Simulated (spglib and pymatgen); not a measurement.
## LaCrGe3 in P6₃/mmc

Space group P6₃/mmc (No. 194); a = 6.1748 Å, b = 6.1748 Å, c = 5.9682 Å, α = 90.00°, β = 90.00°, γ = 120.00°

```tsv
atom	site	symmetry	x	y	z
La	2d	-6m2	0.6667	0.3333	0.2500
Cr	2a	-3m.	0.0000	0.0000	0.0000
Ge	6h	mm2	0.1947	0.3895	0.2500
```

Problem. How many optical modes are there at Γ, of which symmetry, and which show in IR and Raman spectra?

Solution. Point group 6/mmm, 10 atoms in the primitive cell, 30 modes. Γ = A1g + A2g + 2B1g + E1g + 3E2g + 3A2u + B1u + 2B2u + 4E1u + 2E2u. Acoustic: A2u + E1u. IR active: 2A2u + 3E1u. Raman active: A1g + E1g + 3E2g. Silent: A2g + 2B1g + B1u + 2B2u + 2E2u. (Labels as in phonopy's character tables, standard setting.)

The structure is the DFT-relaxed one (GGA, GGA+U or r2SCAN) of Materials Project entry mp-13005. Worked out with spglib and pymatgen to 0.01 Å.
